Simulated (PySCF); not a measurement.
Gas-phase reaction: AlOH + H2 + 2 O ⇌ Al(OH)3

Energies from PySCF, thermal terms from the rigid-rotor harmonic-oscillator model, ideal gas at 1 bar. S°(298 K) at PBE0/def2-TZVP differs from the NASA 1993 table for AlOH (+24 J/mol/K); whether the harmonic model or the table's entry is off was not settled. † marks an energy on the PBE0/def2-TZVP geometry and frequencies. CCSD(T) freezes the core. Open shells (unrestricted): O (multiplicity 3, electronic degeneracy 9); the rest are closed-shell singlets. Spin-orbit splitting is ignored; it lowers the true energy and changes the entropy of O. B3LYP is the form with VWN-RPA correlation. Al(OH)3: computed as isolated molecules; such fragments, hydroxides, amides, oligomers or adducts are transient or little studied in the gas. CCSD(T) isn't extrapolated to the basis-set limit; its ΔH°(298 K) is -1173.1 kJ in def2-SVP and -1259.5 kJ in def2-TZVPP. The harmonic model lacks anharmonicity and excited electronic states, which grow with temperature; levels with a mode under 35 cm⁻¹ are left out. Soft modes under 120 cm⁻¹ make the harmonic entropy rough for AlOH.

ΔH° and ΔS° at 298 K: B3LYP/def2-TZVP† -1252 kJ, -391 J/K; CCSD(T)/def2-SVP† -1173 kJ, -391 J/K; CCSD(T)/def2-TZVPP† -1259 kJ, -391 J/K; HF/def2-TZVP† -856 kJ, -391 J/K.

Problem. With the heat capacities included, give log10 K (1 bar) at 500, 1000, 1400, 1600, 2500 K from B3LYP/def2-TZVP†, CCSD(T)/def2-SVP†, CCSD(T)/def2-TZVPP†, HF/def2-TZVP†.

Solution. 
| T (K) | B3LYP/def2-TZVP† | CCSD(T)/def2-SVP† | CCSD(T)/def2-TZVPP† | HF/def2-TZVP† |
|---|---|---|---|---|
| 500 | 110.3 | 102.0 | 111.1 | 68.9 |
| 1000 | 44.7 | 40.6 | 45.1 | 24.0 |
| 1400 | 26.0 | 23.1 | 26.3 | 11.2 |
| 1600 | 20.2 | 17.6 | 20.4 | 7.2 |
| 2500 | 5.5 | 3.9 | 5.7 | -2.7 |
